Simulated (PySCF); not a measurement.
Gas-phase reaction: 3 CH₃SiH + SiH₄ ⇌ (CH₃)₃SiH + c-Si₃H₆

Method: PySCF energies (xtb for GFN2) plus ideal-gas RRHO corrections (1 bar). † marks an energy on the PBE0/def2-TZVP geometry and frequencies; other levels use their own. MP2 freezes the core. 6-31G* has spherical d functions here. All species are closed-shell singlets. CH₃SiH, c-Si₃H₆: computed as isolated molecules; such fragments, hydroxides, amides, oligomers or adducts are transient or little studied in the gas. MP2 isn't extrapolated to the basis-set limit; its ΔH°(298 K) is -550.1 kJ in def2-SVP and -573.1 kJ in def2-TZVPP. The harmonic model lacks anharmonicity and excited electronic states, which grow with temperature; levels with a mode under 35 cm⁻¹ are left out. Internal rotation in CH₃SiH, (CH₃)₃SiH is treated as a harmonic vibration of one conformer, which makes the entropy rough.

ΔH° and ΔS° at 298 K: BLYP/def2-TZVP† -469 kJ, -349 J/K; GFN2-xTB -287 kJ, -320 J/K; HF/6-31G* -458 kJ, -351 J/K; M06-2X/def2-TZVP† -529 kJ, -349 J/K; MP2/def2-SVP† -550 kJ, -349 J/K; PBE/def2-SVP -570 kJ, -352 J/K.

### Question
With the heat capacities included, give log10 K (1 bar) at 500, 800, 1200, 1400, 1800 K from BLYP/def2-TZVP†, GFN2-xTB, HF/6-31G*, M06-2X/def2-TZVP†, MP2/def2-SVP†, PBE/def2-SVP.

### Answer
```json
[
 {"T (K)": "500", "BLYP/def2-TZVP†": "30.9", "GFN2-xTB": "13.4", "HF/6-31G*": "29.6", "M06-2X/def2-TZVP†": "37.1", "MP2/def2-SVP†": "39.3", "PBE/def2-SVP": "41.2"},
 {"T (K)": "800", "BLYP/def2-TZVP†": "12.7", "GFN2-xTB": "2.5", "HF/6-31G*": "11.9", "M06-2X/def2-TZVP†": "16.6", "MP2/def2-SVP†": "18.0", "PBE/def2-SVP": "19.2"},
 {"T (K)": "1200", "BLYP/def2-TZVP†": "2.9", "GFN2-xTB": "-3.3", "HF/6-31G*": "2.2", "M06-2X/def2-TZVP†": "5.5", "MP2/def2-SVP†": "6.4", "PBE/def2-SVP": "7.1"},
 {"T (K)": "1400", "BLYP/def2-TZVP†": "0.1", "GFN2-xTB": "-4.9", "HF/6-31G*": "-0.4", "M06-2X/def2-TZVP†": "2.3", "MP2/def2-SVP†": "3.1", "PBE/def2-SVP": "3.7"},
 {"T (K)": "1800", "BLYP/def2-TZVP†": "-3.5", "GFN2-xTB": "-7.0", "HF/6-31G*": "-4.0", "M06-2X/def2-TZVP†": "-1.8", "MP2/def2-SVP†": "-1.1", "PBE/def2-SVP": "-0.7"}
]
```
